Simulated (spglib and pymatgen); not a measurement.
Space group C2/m (No. 12); a = 18.309 Å, b = 3.484 Å, c = 9.240 Å, α = γ = 90.00°, β = 103.25°

```json
[
 {"atom": "V", "site": "4i", "symmetry": "m", "x": "0.1452", "y": "0.0000", "z": "0.4970"},
 {"atom": "V", "site": "4i", "symmetry": "m", "x": "0.2929", "y": "0.5000", "z": "0.1661"},
 {"atom": "V", "site": "2d", "symmetry": "2/m", "x": "0.0000", "y": "0.5000", "z": "0.5000"},
 {"atom": "Tl", "site": "2a", "symmetry": "2/m", "x": "0.0000", "y": "0.0000", "z": "0.0000"},
 {"atom": "Se", "site": "4i", "symmetry": "m", "x": "0.3357", "y": "0.0000", "z": "0.0041"},
 {"atom": "Se", "site": "4i", "symmetry": "m", "x": "0.2596", "y": "0.0000", "z": "0.3504"},
 {"atom": "Se", "site": "4i", "symmetry": "m", "x": "0.0696", "y": "0.0000", "z": "0.6803"},
 {"atom": "Se", "site": "4i", "symmetry": "m", "x": "0.0867", "y": "0.5000", "z": "0.3200"}
]
```

Q: Expand the sites to the full conventional cell.

A: 28 atoms, in fractional coordinates:

| atom | x | y | z |
|---|---|---|---|
| V | 0.1452 | 0.0000 | 0.4970 |
| V | 0.3548 | 0.5000 | 0.5030 |
| V | 0.6452 | 0.5000 | 0.4970 |
| V | 0.8548 | 0.0000 | 0.5030 |
| V | 0.2071 | 0.0000 | 0.8339 |
| V | 0.2929 | 0.5000 | 0.1661 |
| V | 0.7071 | 0.5000 | 0.8339 |
| V | 0.7929 | 0.0000 | 0.1661 |
| V | 0.0000 | 0.5000 | 0.5000 |
| V | 0.5000 | 0.0000 | 0.5000 |
| Tl | 0.0000 | 0.0000 | 0.0000 |
| Tl | 0.5000 | 0.5000 | 0.0000 |
| Se | 0.1643 | 0.5000 | 0.9959 |
| Se | 0.3357 | 0.0000 | 0.0041 |
| Se | 0.6643 | 0.0000 | 0.9959 |
| Se | 0.8357 | 0.5000 | 0.0041 |
| Se | 0.2404 | 0.5000 | 0.6496 |
| Se | 0.2596 | 0.0000 | 0.3504 |
| Se | 0.7404 | 0.0000 | 0.6496 |
| Se | 0.7596 | 0.5000 | 0.3504 |
| Se | 0.0696 | 0.0000 | 0.6803 |
| Se | 0.4304 | 0.5000 | 0.3197 |
| Se | 0.5696 | 0.5000 | 0.6803 |
| Se | 0.9304 | 0.0000 | 0.3197 |
| Se | 0.0867 | 0.5000 | 0.3200 |
| Se | 0.4133 | 0.0000 | 0.6800 |
| Se | 0.5867 | 0.0000 | 0.3200 |
| Se | 0.9133 | 0.5000 | 0.6800 |

Structure: Materials Project mp-568903, relaxed with DFT. (spglib and pymatgen; tolerance 0.01 Å.)
